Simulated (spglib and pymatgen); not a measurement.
Simulated powder pattern, Co Kα, λ = 1.79026 Å (kinematic, ideal powder, no thermal factors, no anomalous dispersion; the 14 strongest lines at most, above 1 %, up to 2θ = 90°):

```
2θ (°)  I/Imax (%)
------  ----------
32.21          6.4
38.66          100
42.06           84
43.05           45
49.17           33
51.17           19
54.18           24
60.00           12
66.66           16
71.58           21
76.17           18
80.48           29
84.92          5.1
85.12          9.8
```

Task: Which structure gives this pattern?
A. SmIn5Rh, P4/mmm (No. 123), a = b = 4.6532 Å, c = 7.5138 Å, α = β = γ = 90.00°
B. YIn5Rh, P4/mmm (No. 123), a = b = 4.6378 Å, c = 7.4429 Å, α = β = γ = 90.00°
C. Dy(SiRh)2, I4/mmm (No. 139), a = b = 4.0366 Å, c = 9.9395 Å, α = β = γ = 90.00°
D. DyInRh, P-62m (No. 189), a = b = 7.4531 Å, c = 3.9310 Å, α = β = 90.00°, γ = 120.00°

Result: D, DyInRh, P-62m (No. 189), a = b = 7.4531 Å, c = 3.9310 Å, α = β = 90.00°, γ = 120.00°

Other candidates: SmIn5Rh, DFT-relaxed, Materials Project mp-1206468; YIn5Rh, DFT-relaxed, Materials Project mp-1206242; Dy(SiRh)2, DFT-relaxed, Materials Project mp-2893.

The structure is the DFT-relaxed one (GGA, GGA+U or r2SCAN) of Materials Project entry mp-567588. Worked out with spglib and pymatgen to 0.01 Å.
